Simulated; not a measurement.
C₃H₂F₃, SMILES [CH]=CC(F)(F)F (connectivity only; charge and spin as stated), charge +1, multiplicity 1.

Geometry: B3LYP-D3(BJ)/def2-SVP. The multiplicity is an assumed one; no other spin state was optimised. The isomer is the one that the SMILES or the coordinates give; other isomers of the formula were not compared.

Two levels are set side by side: PBE/def2-SVPD and CAM-B3LYP/def2-SVPD. Energy differences of separate SCF runs at the same geometry; the states with an electron removed or added have multiplicity 2 and 2. Differences are taken from unrounded values.

| quantity | CAM-B3LYP |
|---|---|
| vertical ionisation energy (eV) | 19.46 |
| vertical electron affinity (eV) | 9.05 |
| vertical singlet–triplet gap (eV) | 2.30 |

Q: What does PBE give, and how far is it from CAM-B3LYP? (The exact figures need the calculation; the answer reports its results.)

A: 
| quantity | PBE | PBE minus CAM-B3LYP |
|---|---|---|
| vertical ionisation energy (eV) | 18.80 | -0.66 |
| vertical electron affinity (eV) | 8.71 | -0.34 |
| vertical singlet–triplet gap (eV) | 2.47 | 0.16 |
